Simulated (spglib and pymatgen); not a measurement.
Te4Pt3: a form to analyse

An unreduced description of a crystal follows.

```yaml
crystal:
  lattice:
    - [0.00000, 0.00000, 36.93998]
    - [2.00227, -1.15601, -12.31333]
    - [2.00227, 1.15601, 12.31333]
  atoms:
    - { symbol: Pt, position: [0.35323, 0.88627, 0.93223] }
    - { symbol: Pt, position: [0.20647, 0.88627, 0.93223] }
    - { symbol: Pt, position: [0.05971, 0.88627, 0.93223] }
    - { symbol: Te, position: [0.91054, 0.88627, 0.93223] }
    - { symbol: Te, position: [0.65368, 0.88627, 0.93223] }
    - { symbol: Te, position: [0.75927, 0.88627, 0.93223] }
    - { symbol: Te, position: [0.50241, 0.88627, 0.93223] }
```

Question: What is the symmetry of this crystal? Give space group, standard cell and sites.

Answer: Trigonal, point group -3m, Pearson symbol hR7; the primitive cell holds 7 atoms. Sites, in one of the equivalent choices of origin:

Space group R-3m, hexagonal axes (No. 166); a = 4.005 Å, b = 4.005 Å, c = 36.940 Å, α = 90.00°, β = 90.00°, γ = 120.00°

| atom | site | symmetry | x | y | z |
|---|---|---|---|---|---|
| Te | 6c | 3m | 0.0000 | 0.0000 | 0.0528 |
| Te | 6c | 3m | 0.0000 | 0.0000 | 0.2041 |
| Pt | 6c | 3m | 0.0000 | 0.0000 | 0.3532 |
| Pt | 3b | -3m | 0.0000 | 0.0000 | 0.5000 |

Coordinates from mp-8628 of the Materials Project (computed, not measured). Worked out with spglib and pymatgen to 0.01 Å.
